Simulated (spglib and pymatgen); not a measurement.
The cell below is in an arbitrary setting: basis, origin, orientation and order of atoms are not standard.

```cif
data_Mn3P3Ti3
_chemical_formula_sum 'Mn3 P3 Ti3'
_space_group_name_H-M_alt 'P 1'
_space_group_IT_number 1
_cell_length_a 7.04136
_cell_length_b 6.17640
_cell_length_c 11.21947
_cell_angle_alpha 145.666
_cell_angle_beta 125.423
_cell_angle_gamma 28.698
loop_
_space_group_symop_operation_xyz
  'x, y, z'
loop_
_atom_site_label
_atom_site_type_symbol
_atom_site_fract_x
_atom_site_fract_y
_atom_site_fract_z
_atom_site_occupancy
Mn1 Mn 0.80111 0.90770 0.04981 1
Mn2 Mn 0.29609 0.67025 0.55483 1
Mn3 Mn 0.04860 0.66021 0.80232 1
P1 P 0.54860 0.91272 0.80232 1
P2 P 0.71527 0.74605 0.13565 1
P3 P 0.38193 0.07939 0.46898 1
Ti1 Ti 0.54860 0.50200 0.80232 1
Ti2 Ti 0.95932 0.09128 0.39160 1
Ti3 Ti 0.13788 0.14488 0.21304 1
```

Problem. Find the space group, the conventional cell and the occupied Wyckoff positions.

Solution. Hexagonal, point group -6m2, Pearson symbol hP9; the primitive cell holds 9 atoms. Sites, in one of the equivalent choices of origin:

Space group P-62m (No. 189); a = 6.176 Å, b = 6.176 Å, c = 3.381 Å, α = 90.00°, β = 90.00°, γ = 120.00°

```csv
atom,site,symmetry,x,y,z
Ti,3f,m2m,0.0000,0.5893,0.0000
Mn,3g,m2m,0.7525,0.7525,0.5000
P,2d,-6..,0.3333,0.6667,0.5000
P,1a,-62m,0.0000,0.0000,0.0000
```

The structure is the DFT-relaxed one (GGA, GGA+U or r2SCAN) of Materials Project entry mp-1206854. (spglib and pymatgen; tolerance 0.01 Å.)
